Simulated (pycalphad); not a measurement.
CALPHAD calculation (pycalphad, COST 507 light-alloy database (1999)), 1 atm. The data set is of 1999 and partly superseded.

Problem. How does the equilibrium phase assembly of Li-25Al (at.%) change on cooling from 1600 K to 360 K?

Solution. 
```
T (K)     phases above     phases below
-----  ---------------  ---------------
825.7           LIQUID    ALLI + LIQUID
793.6    ALLI + LIQUID  AL2LI3 + LIQUID
607.6  AL2LI3 + LIQUID  AL4LI9 + LIQUID
447.9  AL4LI9 + LIQUID  AL4LI9 + BCC_A2
```
Changes were sought between steps of 40 K, so a narrower field can be missed.

Database names, with the compositions (at.%) that they take in these runs: ALLI: Li 55 Al 45; AL2LI3: Li 60 Al 40; AL4LI9: Li 69 Al 31. BCC_A2 is bcc.
